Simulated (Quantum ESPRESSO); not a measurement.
```
CELL_PARAMETERS angstrom
      5.32894    -5.37500     0.00000
      5.32894     5.37500     0.00000
      0.00000     0.00000     4.76919
ATOMIC_POSITIONS crystal
  Ca 0.50000 0.50000 0.50000
  Pb 0.00000 0.00000 0.00000
  I  0.79590 0.20410 0.50000
  I  0.20410 0.79590 0.50000
  I  0.30724 0.30724 0.00000
  I  0.69276 0.69276 0.00000
```
The geometry is a computed Materials Project entry, not a measured one. It is CaPbI4 in Cmmm; whether this form has been observed was not checked. Stability against distortions was not tested.

A lattice sum over point charges, one formal value an element (Ca +2, Pb +2, I -1), with no Sternheimer factor, costs far less than a self-consistent run. Taken along the main axis of each site's self-consistent tensor, it gives:

| site | V along that axis, point charges (a.u.) |
|---|---|
| Ca (atom 1) | 0.000 |
| Pb (atom 2) | -0.002 |
| I1 (atoms 3, 4) | -0.022 |

### Question
How do the values of the PAW reconstruction of the field gradient on a scalar-relativistic PBE ground state (a modified build of Quantum ESPRESSO, JTH datasets) compare?

### Answer
```
site  Vzz, PAW (a.u.)  PAW over point charges
----  ---------------  ----------------------
Ca             -0.083                       –
Pb              0.555                       –
I1             -3.035                     140
```
  Cores are frozen. Ca, Pb, I had no test against all-electron runs. Spin–orbit coupling is left out, a limit on Pb, I.
